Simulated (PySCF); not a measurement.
Gas-phase reaction: BClF + BF3 → 2 BF2 + Cl

Method: PySCF energies (xtb for GFN2) plus ideal-gas RRHO corrections (1 bar). 'Table' is the NASA 1993 thermochemical table (part measured, part estimated). After a fit of one offset per element over all species, the range-separated, M06-2X, PBE0/def2-QZVP and CCSD(T)/def2-TZVPP enthalpies, where run, lie to one side of the table for BClF (+50 kJ/mol), BF2 (+92 kJ/mol): a fault of the table's entry, another state or a shared error of the levels is possible; this was not checked at source. † marks an energy on the PBE0/def2-TZVP geometry and frequencies; other levels use their own. 6-31G* has spherical d functions here. Open shells (unrestricted): BClF (multiplicity 2), BF2 (multiplicity 2), Cl (multiplicity 2, electronic degeneracy 6); the rest are closed-shell singlets. GFN2 has no spin-polarisation term. Spin-orbit splitting is ignored; it lowers the true energy and changes the entropy of Cl. B3LYP is the form with VWN-RPA correlation. For this reaction the table lies outside the span of B3LYP, CCSD(T), M06-2X, MP2, PBE0, r2SCAN, ωB97M-V, ωB97X-V in their largest bases here; which side is off was not settled. The harmonic model lacks anharmonicity and excited electronic states, which grow with temperature; levels with a mode under 35 cm⁻¹ are left out. The table's entry may be an old estimate for BClF, BF2 (not checked at source).

```tsv
level	ΔH°(298 K), kJ	minus table	ΔG°(1800 K), kJ
table	390.8	-	129.8
B3LYP/6-31G*	511.1	120.3	253.8
GFN2-xTB	527.4	136.6	275.2
HF/def2-TZVP†	397.0	6.2	139.7
M06-2X/def2-TZVP†	515.6	124.8	258.3
PBE/def2-SVP	530.8	140.0	274.2
PBE/def2-TZVP†	513.8	123.0	256.5
LDA/def2-TZVP†	584.9	194.1	327.6
```
